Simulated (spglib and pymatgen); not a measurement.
# MgCdTe2: a form to analyse

```
CELL_PARAMETERS angstrom
     -3.25633     3.25633     6.52149
      3.25633    -3.25633     6.52149
      3.25633     3.25633    -6.52149
ATOMIC_POSITIONS crystal
  Mg 0.75000 0.25000 0.50000
  Mg 0.00000 0.00000 0.00000
  Cd 0.25000 0.75000 0.50000
  Cd 0.50000 0.50000 0.00000
  Te 0.63079 0.62500 0.50579
  Te 0.37500 0.88079 0.00579
  Te 0.11921 0.12500 0.49421
  Te 0.87500 0.36921 0.99421
```

### Question
Write the same structure as an XYZ file.

### Answer

```xyz
8
Lattice="-3.2563 3.2563 6.5215 3.2563 -3.2563 6.5215 3.2563 3.2563 -6.5215" Properties=species:S:1:pos:R:3 pbc="T T T"
Mg     0.0000     3.2563     3.2607
Mg     0.0000     0.0000     0.0000
Cd     3.2563     0.0000     3.2607
Cd     0.0000     0.0000     6.5215
Te     1.6282     1.6659     4.8911
Te     1.6659    -1.6282     8.1519
Te     1.6282     1.5905    -1.6304
Te     1.5905     4.8845     1.6304
```

Structure: Materials Project mp-1232369, relaxed with DFT. (spglib and pymatgen; tolerance 0.01 Å.)
